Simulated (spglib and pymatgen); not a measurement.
# SmCd$_{2}$ in P6/mmm

Space group P6/mmm (No. 191); a = b = 4.997 Å, c = 3.471 Å, α = β = 90.00°, γ = 120.00°

```json
[
 {"atom": "Sm", "site": "1a", "symmetry": "6/mmm", "x": "0.0000", "y": "0.0000", "z": "0.0000"},
 {"atom": "Cd", "site": "2d", "symmetry": "-6m2", "x": "0.3333", "y": "0.6667", "z": "0.5000"}
]
```

**Question.** Expand the sites to the full conventional cell.

**Answer.** 3 atoms, in fractional coordinates:

```tsv
atom	x	y	z
Sm	0.0000	0.0000	0.0000
Cd	0.3333	0.6667	0.5000
Cd	0.6667	0.3333	0.5000
```

Coordinates from mp-30495 of the Materials Project (computed, not measured). Worked out with spglib and pymatgen to 0.01 Å.
